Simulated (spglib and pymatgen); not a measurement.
```yaml
crystal:
  lattice:
    - [1.72462, -2.46195, 0.00000]
    - [1.72462, 2.46195, 0.00000]
    - [0.00000, 0.00000, 4.88841]
  atoms:
    - { symbol: Li, position: [0.00000, 0.00000, 0.00000] }
    - { symbol: Mg, position: [0.50000, 0.50000, 0.50000] }
```

Task: Write the same structure as an XYZ file.

Result: 
```xyz
2
Lattice="1.7246 -2.4619 0.0000 1.7246 2.4619 0.0000 0.0000 0.0000 4.8884" Properties=species:S:1:pos:R:3 pbc="T T T"
Li     0.0000     0.0000     0.0000
Mg     1.7246     0.0000     2.4442
```

The structure is the DFT-relaxed one (GGA, GGA+U or r2SCAN) of Materials Project entry mp-1222270. Worked out with spglib and pymatgen to 0.01 Å.
